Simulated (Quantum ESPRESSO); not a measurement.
Field gradients of Cs₂RbBiCl₆ from the PAW reconstruction of the field gradient on a scalar-relativistic PBE ground state (a modified build of Quantum ESPRESSO, JTH datasets), 25 Ha, k-mesh 4×4×4 through Γ:

```yaml
crystal:
  lattice:
    - [0.00000, 5.85696, 5.85696]
    - [5.85696, 0.00000, 5.85696]
    - [5.85696, 5.85696, 0.00000]
  atoms:
    - { symbol: Cs, position: [0.75000, 0.75000, 0.75000] }
    - { symbol: Cs, position: [0.25000, 0.25000, 0.25000] }
    - { symbol: Rb, position: [0.50000, 0.50000, 0.50000] }
    - { symbol: Bi, position: [0.00000, 0.00000, 0.00000] }
    - { symbol: Cl, position: [0.76770, 0.23230, 0.23230] }
    - { symbol: Cl, position: [0.23230, 0.76770, 0.76770] }
    - { symbol: Cl, position: [0.23230, 0.76770, 0.23230] }
    - { symbol: Cl, position: [0.76770, 0.23230, 0.76770] }
    - { symbol: Cl, position: [0.23230, 0.23230, 0.76770] }
    - { symbol: Cl, position: [0.76770, 0.76770, 0.23230] }
```
The cell comes from the Materials Project (a computed structure). It is Cs2RbBiCl6 in Fm-3m; whether this form has been observed was not checked. Stability against distortions was not tested.

Vzz is the sum of three terms, each taken along its main axis: the smooth valence density, the ions (nucleus and frozen core) with the augmentation charges of all other spheres, and the all-electron minus smooth density in the atom's own sphere. The split hangs on the datasets.  Cores are frozen. Against all-electron runs on small test molecules, this scheme's |Vzz| missed by −3 to −9 % on Cl.

| site | smooth valence density | ions and other spheres | own sphere | Vzz (a.u.) |
|---|---|---|---|---|
| Cl (atoms 5, 6, 7, 8, 9, 10) | -0.117 | 0.183 | ___ | ___ |

### Question
Fill in the missing entries.

### Answer

- Cl (atoms 5, 6, 7, 8, 9, 10), own sphere: 0.813
- Cl (atoms 5, 6, 7, 8, 9, 10), Vzz (a.u.): 0.879
